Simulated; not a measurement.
The size of the site moment on Fe in a series of structures.

Cell A: a slab of GaN (wurtzite, P6₃mc) cut along (0001), 34 atoms, hexagonal cell of 6.44 Å (35.9 Å²), symmetry Cm within 0.02 Å, 11.4 Å thick under 16 Å of vacuum, in-plane vectors held at the crystal's; planes from bottom to top: Ga | Ga4N4 | N4 | Ga4 | N4 | Ga4 | Ga3FeN4 | Ga, its two faces unlike (dipole correction applied); added, foreign or displaced atoms, above the top plane and below the bottom plane and within the planes: Fe bound to 3 N at 1.93 Å; Ga bound to 3 N at 2.01 Å; Ga bound to 3 Ga at 2.56–2.65 Å; partly filled levels (a metallic host or states in the gap) with PBE; spin state with PBE: net moment 5.1 μB a cell, k-point mesh 4×4×1.
```
CELL_PARAMETERS angstrom
      6.43675     0.00000     0.00000
      3.21837     5.57439     0.00000
      0.00000     0.00000    27.27423
ATOMIC_POSITIONS crystal
  N  0.00011 0.00011 0.33242
  Ga 0.15650 0.15650 0.35695
  N  0.16655 0.16655 0.42897
  Ga 0.99955 0.99955 0.45150
  N  0.99944 0.99944 0.52381
  Ga 0.16763 0.16763 0.54432
  N  0.16783 0.16783 0.61584
  Ga 0.00117 0.00117 0.64187
  N  0.02204 0.48890 0.32888
  Ga 0.15665 0.68702 0.35678
  N  0.16682 0.66655 0.42869
  Ga 0.99447 0.50320 0.44887
  N  0.99688 0.50241 0.52212
  Ga 0.16633 0.66537 0.54612
  N  0.16192 0.66792 0.61998
  Ga 0.99782 0.50076 0.64483
  N  0.48890 0.02204 0.32888
  Ga 0.68702 0.15665 0.35678
  N  0.66655 0.16682 0.42869
  Ga 0.50320 0.99447 0.44887
  N  0.50241 0.99688 0.52212
  Ga 0.66537 0.16633 0.54612
  N  0.66792 0.16192 0.61998
  Ga 0.50076 0.99782 0.64483
  N  0.48890 0.48890 0.32871
  Ga 0.66655 0.66655 0.34119
  N  0.66643 0.66643 0.42029
  Ga 0.50242 0.50242 0.44914
  N  0.50100 0.50100 0.52248
  Ga 0.66698 0.66698 0.54701
  N  0.66788 0.66788 0.62032
  Fe 0.49908 0.49908 0.63675
  Ga 0.33311 0.33311 0.29162
  Ga 0.17048 0.17048 0.71002
```

Cell B: a slab of GaN (wurtzite, P6₃mc) cut along (0001), 34 atoms, hexagonal cell of 6.44 Å (35.9 Å²), symmetry P1 within 0.02 Å, 11.4 Å thick under 16 Å of vacuum, in-plane vectors held at the crystal's; planes from bottom to top: Ga | Ga4N4 | N4 | Ga4 | N4 | Ga3Fe | Ga4N4 | Ga, its two faces unlike (dipole correction applied); added, foreign or displaced atoms, above the top plane and below the bottom plane and within the planes: Fe bound to 4 N at 1.96–2.03 Å; Ga bound to 3 N at 2.02 Å; Ga bound to 3 Ga at 2.49–2.54 Å; partly filled levels (a metallic host or states in the gap) with PBE; spin state with PBE: net moment 4.6 μB a cell, k-point mesh 4×4×1.
```yaml
crystal:
  lattice:
    - [6.43675, 0.00000, 0.00000]
    - [3.21837, 5.57439, 0.00000]
    - [0.00000, 0.00000, 27.27423]
  atoms:
    - { symbol: N, position: [0.00000, 0.99952, 0.33273] }
    - { symbol: Ga, position: [0.15680, 0.15641, 0.35669] }
    - { symbol: N, position: [0.16650, 0.16664, 0.42874] }
    - { symbol: Ga, position: [0.99916, 0.00009, 0.45117] }
    - { symbol: N, position: [0.99914, 0.00003, 0.52328] }
    - { symbol: Ga, position: [0.16697, 0.16797, 0.54458] }
    - { symbol: N, position: [0.16716, 0.16822, 0.61524] }
    - { symbol: Ga, position: [0.00697, 0.99985, 0.64581] }
    - { symbol: N, position: [0.02220, 0.48877, 0.32896] }
    - { symbol: Ga, position: [0.15770, 0.68594, 0.35674] }
    - { symbol: N, position: [0.16790, 0.66600, 0.42892] }
    - { symbol: Ga, position: [0.99472, 0.50279, 0.44844] }
    - { symbol: N, position: [0.99706, 0.50212, 0.52156] }
    - { symbol: Ga, position: [0.16071, 0.66883, 0.54541] }
    - { symbol: N, position: [0.16306, 0.66801, 0.61961] }
    - { symbol: Ga, position: [0.00189, 0.49743, 0.64693] }
    - { symbol: N, position: [0.48897, 0.02183, 0.32884] }
    - { symbol: Ga, position: [0.68624, 0.15719, 0.35665] }
    - { symbol: N, position: [0.66586, 0.16761, 0.42869] }
    - { symbol: Ga, position: [0.50274, 0.99470, 0.44868] }
    - { symbol: N, position: [0.50132, 0.99716, 0.52162] }
    - { symbol: Fe, position: [0.66672, 0.16349, 0.54679] }
    - { symbol: N, position: [0.67090, 0.15861, 0.62113] }
    - { symbol: Ga, position: [0.49454, 0.99997, 0.64648] }
    - { symbol: N, position: [0.48904, 0.48882, 0.32859] }
    - { symbol: Ga, position: [0.66653, 0.66633, 0.34095] }
    - { symbol: N, position: [0.66618, 0.66596, 0.42054] }
    - { symbol: Ga, position: [0.50280, 0.50191, 0.44963] }
    - { symbol: N, position: [0.50072, 0.50122, 0.52444] }
    - { symbol: Ga, position: [0.66955, 0.67019, 0.54620] }
    - { symbol: N, position: [0.66915, 0.66846, 0.62012] }
    - { symbol: Ga, position: [0.50131, 0.49755, 0.63052] }
    - { symbol: Ga, position: [0.33332, 0.33306, 0.29090] }
    - { symbol: Ga, position: [0.16284, 0.17399, 0.71014] }
```

Cell C: a slab of GaN (wurtzite, P6₃mc) cut along (0001), 34 atoms, hexagonal cell of 6.44 Å (35.9 Å²), symmetry Cm within 0.02 Å, 11.4 Å thick under 16 Å of vacuum, in-plane vectors held at the crystal's; planes from bottom to top: Ga | Ga4N4 | N4 | Ga3Fe | N4 | Ga4 | Ga4N4 | Ga, its two faces unlike (dipole correction applied); added, foreign or displaced atoms, above the top plane and below the bottom plane and within the planes: Fe bound to 4 N at 1.96–2.03 Å; Ga bound to 3 N at 2.01 Å; Ga bound to 3 Ga at 2.51–2.53 Å; partly filled levels (a metallic host or states in the gap) with PBE; spin state with PBE: net moment 5.1 μB a cell, k-point mesh 4×4×1.
```xyz
34
Lattice="6.4367 0.0000 0.0000 3.2184 5.5744 0.0000 0.0000 0.0000 27.2742" Properties=species:S:1:pos:R:3 pbc="T T T"
N      0.0008     0.0005     9.0878
Ga     1.5209     0.8781     9.7241
N      1.6100     0.9296    11.6855
Ga     0.0011     0.0006    12.3019
N     -0.0076    -0.0044    14.2660
Ga     1.6114     0.9303    14.8657
N      1.6118     0.9306    16.7844
Ga     0.0200     0.0116    17.6266
N      1.7247     2.7285     8.9611
Ga     3.2304     3.8224     9.7342
N      3.2261     3.7093    11.6992
Ga     1.5803     2.8008    12.2326
N      1.5920     2.7955    14.2245
Ga     3.1821     3.7234    14.8826
N      3.1844     3.7266    16.9093
Ga     1.6032     2.7622    17.6565
N      3.2253     0.1294     8.9611
Ga     4.9255     0.8864     9.7342
N      4.8254     0.9392    11.6992
Ga     3.2157    -0.0318    12.2326
N      3.2170    -0.0190    14.2245
Ga     4.8156     0.8941    14.8826
N      4.8195     0.8944    16.9093
Ga     3.1937     0.0073    17.6565
N      4.7310     2.7314     8.9536
Ga     6.4482     3.7229     9.2993
N      6.4394     3.7178    11.4425
Fe     4.8636     2.8080    12.2849
N      4.8300     2.7886    14.3159
Ga     6.4611     3.7303    14.9061
N      6.4572     3.7281    16.9211
Ga     4.8199     2.7828    17.1772
Ga     3.2289     1.8642     7.9344
Ga     1.6067     0.9276    19.3681
```

All numbers come from an electronic-structure code, plane waves with PAW, the program's default PAW set, cutoff 420 eV, 500 eV for r2SCAN. The structures are at rest with PBE, within the held lattices; other levels are single points on them. HSE06 runs on coarser k-point meshes. Some cells are metallic or hold partly filled levels, where a hybrid on a coarse mesh is less sure. Neutral cells; Fermi-Dirac smearing of at most 0.05 eV in the solids, energies taken to zero width. The lattices are those relaxed with PBE, so at other levels the solids can be strained, which adds to the spread. Larger cells are relaxed from a start prepared with the learned potential CHGNet, on a coarser mesh till forces fall under 0.03 eV/Å, which some starts already meet. No structure search was made; lower ones may exist. No Hubbard U is applied. No search over spin orders was made beyond those shown. Values are for these cell sizes. A dispersion term ran beside these levels; it doesn't touch the electrons. Spin density integrated in a sphere around each atom; mean over the atoms, with the range where they differ.

Values (μB):

```tsv
system	PBE	r2SCAN	HSE06
A	3.18	3.32	3.32
B	3.35	3.57	3.75
C	3.40	3.60	3.77
```

With PBE the value is lowest for A and highest for C. With r2SCAN the value is lowest for A and highest for C. With HSE06 the value is lowest for A and highest for C.
